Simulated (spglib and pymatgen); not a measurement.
**SrCu2O3: a form to analyse**

Space group Pmmn, origin choice 1 (No. 59); a = 4.0713 Å, b = 10.9120 Å, c = 3.7277 Å, α = β = γ = 90.00°

```tsv
atom	site	symmetry	x	y	z
Sr	2a	mm2	0.0000	0.0000	0.3666
Cu	4e	m..	0.0000	0.3350	0.1048
O	4e	m..	0.5000	0.3266	0.0849
O	2b	mm2	0.0000	0.5000	0.2704
```

### Question
With the formal charges Sr +2, Cu +2, O -2, give the electrostatic site potentials and the Ewald energy per formula unit.

### Answer
Ewald energy -133.85 eV per SrCu2O3 (-12915 kJ/mol). Potentials: Sr (2a) -18.94 V, Cu (4e) -24.52 V, O (4e) 21.88 V, O (2b) 22.11 V (zero of potential: the cell average). This is the point-charge term alone, without repulsion, polarisation or covalency.

Coordinates from mp-753181 of the Materials Project (computed, not measured). By spglib and pymatgen, symprec 0.01 Å.
